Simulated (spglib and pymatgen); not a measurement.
## PrYMg$_{4}$ in F-43m

```cif
data_Mg16Pr4Y4
_chemical_formula_sum 'Pr4 Y4 Mg16'
_space_group_name_H-M_alt 'F-43m'
_space_group_IT_number 216
_space_group_name_Hall 'F -4 2 3'
_cell_length_a 8.62602
_cell_length_b 8.62602
_cell_length_c 8.62602
_cell_angle_alpha 90.000
_cell_angle_beta 90.000
_cell_angle_gamma 90.000
loop_
_atom_site_label
_atom_site_type_symbol
_atom_site_symmetry_multiplicity
_atom_site_Wyckoff_symbol
_atom_site_fract_x
_atom_site_fract_y
_atom_site_fract_z
_atom_site_occupancy
Pr1 Pr 4 a 0.00000 0.00000 0.00000 1
Y1 Y 4 d 0.75000 0.75000 0.75000 1
Mg1 Mg 16 e 0.37510 0.37510 0.37510 1
```

Problem. How many optical modes are there at Γ, of which symmetry, and which show in IR and Raman spectra?

Solution. Point group -43m, 6 atoms in the primitive cell, 18 modes. Γ = A1 + E + T1 + 4T2. Acoustic: T2. IR active: 3T2. Raman active: A1 + E + 3T2. Silent: T1. (Labels as in phonopy's character tables, standard setting.)

Problem. Which tensor components does the point group allow?

Solution. 
| Property | Result |
|---|---|
| Point group | -43m |
| Centre of inversion | no |
| Chiral (Sohncke) group | no |
| Spontaneous polarisation | forbidden |
| Dielectric tensor | 1 independent; non-zero ε11, ε22, ε33 |
| Piezoelectric tensor | 1 independent; non-zero d14, d25, d36 |
| Elastic tensor | 3 independent; non-zero C11, C12, C13, C22, C23, C33, C44, C55, C66 |

(Cartesian frame: a along x, b in the xy plane; Voigt indices.)

Coordinates from mp-1219717 of the Materials Project (computed, not measured). Analysis: spglib and pymatgen, 0.01 Å.
